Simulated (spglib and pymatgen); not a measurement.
Pr₅Bi₃: hexagonal, a = 9.5857 Å, b = 9.5857 Å, c = 6.6548 Å, α = 90.00°, β = 90.00°, γ = 120.00°.

Q: Give the spacings of the planes (-1 -2 3) and (023) and the angle between them.

A: d(-1 -2 3) = 1.811 Å, d(023) = 1.956 Å, angle between normals 62.4°; both lie in the zone [-12 3 -2].

Q: Compute d for (101) and (3 -2 2) and their interplanar angle.

A: d(101) = 5.192 Å, d(3 -2 2) = 2.283 Å, angle between normals 28.4°; both lie in the zone [2 1 -2].

Q: Compute d for (322) and (130) and their interplanar angle.

A: d(322) = 1.653 Å, d(130) = 2.302 Å, angle between normals 36.8°; both lie in the zone [-6 2 7].

Coordinates from mp-1105548 of the Materials Project (computed, not measured). (spglib and pymatgen; tolerance 0.01 Å.)
